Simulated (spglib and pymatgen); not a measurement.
## GdCu: a form to analyse

This cell was written in a non-standard basis with a shifted origin.

```yaml
crystal:
  lattice:
    - [-3.48506, 0.00000, -3.48506]
    - [-3.48506, 0.00000, 3.48506]
    - [-3.48506, 3.48506, 0.00000]
  atoms:
    - { symbol: Cu, position: [0.50868, 0.29291, 0.28087] }
    - { symbol: Cu, position: [0.00868, 0.79291, 0.28087] }
    - { symbol: Gd, position: [0.25868, 0.54291, 0.78087] }
    - { symbol: Gd, position: [0.75868, 0.04291, 0.78087] }
```

Question: What is the symmetry of this crystal? Give space group, standard cell and sites.

Answer: Cubic, point group m-3m, Pearson symbol cP2, CsCl type structure; the primitive cell holds 2 atoms. Sites, in one of the equivalent choices of origin:

Space group Pm-3m (No. 221); a = 3.4851 Å, b = 3.4851 Å, c = 3.4851 Å, α = 90.00°, β = 90.00°, γ = 90.00°

| atom | site | symmetry | x | y | z |
|---|---|---|---|---|---|
| Gd | 1b | m-3m | 0.5000 | 0.5000 | 0.5000 |
| Cu | 1a | m-3m | 0.0000 | 0.0000 | 0.0000 |

Coordinates from mp-614455 of the Materials Project (computed, not measured). By spglib and pymatgen, symprec 0.01 Å.
